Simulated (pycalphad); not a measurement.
Computed with pycalphad from the COST 507 light-alloy database (1999), at 1 atm. These are 1990s assessments: newer ones move some temperatures and phases. Kinetics are ignored, which matters at the lower temperatures.

# Al-0.2408Li-1.923Cu (wt.%): equilibrium cooling sequence

| T (K) | phases above | phases below |
|---|---|---|
| 929.0 | liquid | fcc + liquid |
| 881.7 | fcc + liquid | fcc |
| 696.2 | fcc | ALCU_THETA + fcc |
| 679.1 | ALCU_THETA + fcc | ALCULI_TB + ALCU_THETA + fcc |
| 674.7 | ALCULI_TB + ALCU_THETA + fcc | ALCULI_TB + fcc |
| 526.8 | ALCULI_TB + fcc | ALCULI_T1 + ALCULI_TB + fcc |

Changes were sought between steps of 25 K, so a narrower field can be missed.

Database names, with the compositions (at.%) that they take in these runs: ALCULI_TB: Al 60 Cu 32 Li 8; ALCU_THETA: Al 67 Cu 33; ALCULI_T1: Al 50 Li 25 Cu 25.
